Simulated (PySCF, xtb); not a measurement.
C4H10Se, SMILES [Se](CC)CC.

The structure is a stationary point at B3LYP-D3(BJ)/def2-SVP. The values are those of a single conformer.

Calculation: C-PCM-B3LYP/def2-SVP (PySCF 2.14.0).

The values are the electrostatic part of the solvation free energy, E(continuum) − E(gas) at the gas-phase geometry, in a cavity of scaled van der Waals radii (PySCF's table); cavitation and dispersion terms are not included. In vacuum the orbital gap is 6.05 eV. The dipole moment in vacuum is 1.45 D.

Computed values in water (ε = 78.36), n-hexane (ε = 1.88), benzene (ε = 2.27):
| solvent | ε | ΔG(elec) (kcal/mol) | dipole (D) | gap (eV) |
|---|---|---|---|---|
| water | 78.36 | -2.6 | 2.09 | 6.22 |
| n-hexane | 1.88 | -1.1 | 1.70 | 6.13 |
| benzene | 2.27 | -1.4 | 1.76 | 6.15 |

For comparison, GFN2-xTB/ALPB(water) (xtb, at the GFN2-xTB geometry, all terms of that model) gives -1.5 kcal/mol.
